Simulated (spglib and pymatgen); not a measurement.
**LaHg₂: a form to analyse**

```
LaHg2
1.0
    5.15685     0.00000     0.00000
   -2.57842     4.46596     0.00000
    0.00000     0.00000     3.51006
La Hg
1 2
Direct
  0.00000   0.00000   0.00000
  0.66667   0.33333   0.52059
  0.33333   0.66667   0.47941
```

**Question.** Give the reciprocal lattice vectors (with 2π) and the volume of the Brillouin zone.

**Answer.** rows in 1/Å:
```
1.2184  0.7035  0.0000
0.0000  1.4069  0.0000
0.0000  0.0000  1.7901
```

Zone volume 3.068 Å⁻³.

**Question.** How many irreducible k-points remain of a Γ-centred 10×10×12 mesh, with time reversal?

**Answer.** 138 of 1200.

The structure is the DFT-relaxed one (GGA, GGA+U or r2SCAN) of Materials Project entry mp-1062935. Analysis: spglib and pymatgen, 0.01 Å.
